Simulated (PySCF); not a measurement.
Gas-phase reaction: 2 Ga(CH3)3.NH3 → 2 GaH3.NH3 + 6 CH + 3 H2

Method: PySCF energies (xtb for GFN2) plus ideal-gas RRHO corrections (1 bar). † marks an energy on the PBE0/def2-TZVP geometry and frequencies; other levels use their own. Open shells (unrestricted): CH (multiplicity 2); the rest are closed-shell singlets. GFN2 has no spin-polarisation term. Spin-orbit splitting is ignored; it lowers the true energy and changes the entropy of CH. Ga: all electrons, no relativistic terms. Adducts (Ga(CH3)3.NH3, GaH3.NH3) have no counterpoise correction, and HF, PBE, BLYP, B3LYP and PBE0 lack dispersion. GaH3.NH3: computed as isolated molecules; such fragments, hydroxides, amides, oligomers or adducts are transient or little studied in the gas. Warning, spin contamination: CH (PBE/def2-SVP, r2SCAN/def2-TZVP†, ωB97X-V/def2-TZVP†).

r2SCAN/def2-TZVP† gives ΔH°(298 K) = 3899 kJ.

What do PBE/def2-SVP, GFN2-xTB, ωB97X-V/def2-TZVP† give?

PBE/def2-SVP: 4056 kJ; GFN2-xTB: 4177 kJ; ωB97X-V/def2-TZVP†: 3864 kJ. For scale, ΔH°(298 K) is 3899 kJ at this level, 3860 kJ at ωB97M-V/def2-TZVP†, and runs from 3664 to 4540 kJ over the 13 levels computed.
